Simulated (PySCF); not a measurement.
Gas-phase reaction: 3 CrO₂Cl₂ + O₃ ⇌ 3 CrO₃ + 3 Cl₂

Energies from PySCF, thermal terms from the rigid-rotor harmonic-oscillator model, ideal gas at 1 bar. † marks an energy on the PBE0/def2-TZVP geometry and frequencies; other levels use their own. CCSD(T) freezes the core. All species are closed-shell singlets. CCSD(T) isn't extrapolated to the basis-set limit. Strong static correlation: O₃, CrO₃. Warning, large T1 diagnostic: CrO₂Cl₂, CrO₃, O₃ (CCSD(T)/def2-TZVPP†).

```
level                ΔH°(298 K), kJ
-------------------  --------------
BLYP/def2-TZVP†                 493
CCSD(T)/def2-TZVPP†             509
PBE/def2-SVP                    607
PBE0/def2-SVP†                    …
LDA/def2-TZVP†                    …
```

Problem. Some entries are withheld; supply them.

Solution. 
- PBE0/def2-SVP†, ΔH°(298 K), kJ: 579
- LDA/def2-TZVP†, ΔH°(298 K), kJ: 650
